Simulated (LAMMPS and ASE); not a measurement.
Interatomic potentials scored against PBE on 6 thermal frames of GaN (zinc blende), 64 atoms, from CHGNet MD at 1000 K and 0 GPa (started from the crystal; by its diffusion the run was solid).

Reference: DFT, PBE, plane waves, the unnamed code's default PAW set, run with the unnamed code at one k-point, whose own sampling error enters the misses (most for metals); rms force 1.40 eV/Å, static pressure 0.1 GPa, which carries the basis error of a finite cutoff. Potentials ran in LAMMPS and ASE. The frames were drawn by CHGNet 0.3.0, which favours it. The MPtrj networks were trained on PBE and PBE+U, and their training set holds relaxations of crystals, many of these compositions among them. Potentials trained on another functional, or fitted to measurement, also carry the gap between that and the reference.

- GaN.tersoff: classical MD, LAMMPS pair style tersoff, file GaN.tersoff
- CHGNet 0.3.0: CHGNet 0.3.0, trained on MPtrj (PBE and PBE+U)
- GaN.sw: classical MD, LAMMPS pair style sw, file GaN.sw
- SevenNet-l3i5: SevenNet-l3i5, trained on MPtrj
- SevenNet-0: SevenNet-0, trained on MPtrj
- CHGNet r2SCAN: CHGNet transfer-learned on r2SCAN data

| potential | force RMSE (eV/Å) | RMSE over rms force | force correlation | relative energy RMSE (meV/atom) | static pressure miss (GPa) |
|---|---|---|---|---|---|
| SevenNet-l3i5 | 0.11 | 0.08 | 1.00 | 1.7 | -0.7 |
| SevenNet-0 | 0.16 | 0.12 | 1.00 | 2.0 | -1.2 |
| CHGNet 0.3.0 | 0.38 | 0.27 | 1.00 | 2.7 | -1.3 |
| CHGNet r2SCAN | 0.57 | 0.41 | 0.99 | 3.8 | -5.4 |
| GaN.tersoff | 0.99 | 0.71 | 0.92 | 9.7 | -5.7 |
| GaN.sw | 1.4 | 0.97 | 0.94 | 10 | -3.9 |
